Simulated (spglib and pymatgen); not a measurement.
# PrGa₃Pt in I-4m2

Space group I-4m2 (No. 119); a = b = 4.221 Å, c = 10.742 Å, α = β = γ = 90.00°

| atom | site | symmetry | x | y | z |
|---|---|---|---|---|---|
| Pr | 2a | -4m2 | 0.0000 | 0.0000 | 0.0000 |
| Ga | 4e | 2mm. | 0.0000 | 0.0000 | 0.3839 |
| Ga | 2c | -4m2 | 0.0000 | 0.5000 | 0.2500 |
| Pt | 2d | -4m2 | 0.5000 | 0.0000 | 0.2500 |

Describe the stacking of atomic layers parallel to (101) and the surface mesh of an ideal cut.

Surface mesh 4.221 Å × 6.145 Å, angle 110.1°, area 24.36 Å². The stacking repeats (up to a lateral shift) every 3.928 Å. Layers (atoms within 0.1 Å grouped), per mesh:

```csv
layer,height (Å),atoms,gap to next (Å)
1,0.00,Ga,0.53
2,0.53,Ga,0.91
3,1.44,Ga,0.53
4,1.96,Pt,0.98
5,2.95,Pr,0.98
```

Coordinates from mp-1219973 of the Materials Project (computed, not measured). By spglib and pymatgen, symprec 0.01 Å.
